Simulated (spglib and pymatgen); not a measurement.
```cif
data_Pd4Sc4Si4
_chemical_formula_sum 'Sc4 Si4 Pd4'
_space_group_name_H-M_alt 'Pnma'
_space_group_IT_number 62
_space_group_name_Hall '-P 2ac 2n'
_cell_length_a 6.58713
_cell_length_b 4.06862
_cell_length_c 7.42381
_cell_angle_alpha 90.000
_cell_angle_beta 90.000
_cell_angle_gamma 90.000
loop_
_atom_site_label
_atom_site_type_symbol
_atom_site_symmetry_multiplicity
_atom_site_Wyckoff_symbol
_atom_site_fract_x
_atom_site_fract_y
_atom_site_fract_z
_atom_site_occupancy
Sc1 Sc 4 c 0.00921 0.25000 0.69354 1
Si1 Si 4 c 0.28259 0.25000 0.39228 1
Pd1 Pd 4 c 0.17067 0.25000 0.07240 1
```

Which lines does a powder of this crystal give with Co Kα radiation (λ = 1.79026 Å)?

Simulated powder pattern, Co Kα, λ = 1.79026 Å (kinematic, ideal powder, no thermal factors, no anomalous dispersion; the 30 strongest lines at most, above 1 %, up to 2θ = 90°):

```tsv
2θ (°)	d (Å)	I/Imax (%)	hkl
20.93	4.927	49	(101)
27.91	3.712	15	(002)
29.06	3.568	10	(011)
31.54	3.294	12	(200)
32.14	3.234	34	(102)
33.16	3.137	100	(111)
34.59	3.011	8.9	(201)
40.93	2.560	51	(210)
41.41	2.532	78	(112)
42.61	2.464	36	(202)
43.42	2.420	83	(211)
45.46	2.317	11	(103)
50.10	2.114	91	(013)
50.27	2.107	19	(212)
50.32	2.106	60	(301)
52.21	2.034	56	(020)
52.80	2.013	7.7	(113)
53.80	1.978	21	(203)
60.14	1.786	14	(104)
60.41	1.779	16	(213)
62.64	1.722	9.8	(122)
62.97	1.714	21	(312)
69.59	1.569	16	(222)
75.45	1.463	35	(321)
76.34	1.448	7.2	(105)
78.27	1.418	14	(223)
78.70	1.412	8.3	(412)
79.85	1.395	7.0	(015)
83.65	1.342	11	(124)
83.94	1.339	41	(314)
```

Coordinates from mp-1102080 of the Materials Project (computed, not measured). Worked out with spglib and pymatgen to 0.01 Å.
